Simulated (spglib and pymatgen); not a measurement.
Space group P2₁/m (No. 11); a = 9.356 Å, b = 4.341 Å, c = 12.620 Å, α = γ = 90.00°, β = 93.05°

```
atom  site  symmetry       x       y       z
----  ----  --------  ------  ------  ------
Pr      2e         m  0.3075  0.2500  0.1176
Pr      2e         m  0.1148  0.7500  0.3302
Pr      2e         m  0.9018  0.2500  0.1095
Ru      2e         m  0.1074  0.7500  0.1196
I       2e         m  0.8650  0.2500  0.3826
I       2e         m  0.3667  0.2500  0.3763
I       2e         m  0.6031  0.7500  0.1350
```

Question: Decompose the zone-centre vibrations into irreducible representations and say which are IR or Raman active.

Answer: Point group 2/m, 14 atoms in the primitive cell, 42 modes. Γ = 14Ag + 7Bg + 7Au + 14Bu. Acoustic: Au + 2Bu. IR active: 6Au + 12Bu. Raman active: 14Ag + 7Bg. Silent: none. (Labels as in phonopy's character tables, standard setting.)

Question: Which tensor components does the point group allow?

Answer: 
- Point group: 2/m
- Centre of inversion: yes
- Chiral (Sohncke) group: no
- Spontaneous polarisation: forbidden
- Dielectric tensor: 4 independent; non-zero ε11, ε22, ε33, ε13
- Piezoelectric tensor: all zero
- Elastic tensor: 13 independent; non-zero C11, C12, C13, C15, C22, C23, C25, C33, C35, C44, C46, C55, C66

(Cartesian frame: b along y, a along x; Voigt indices.)

Coordinates from mp-28746 of the Materials Project (computed, not measured). Worked out with spglib and pymatgen to 0.01 Å.
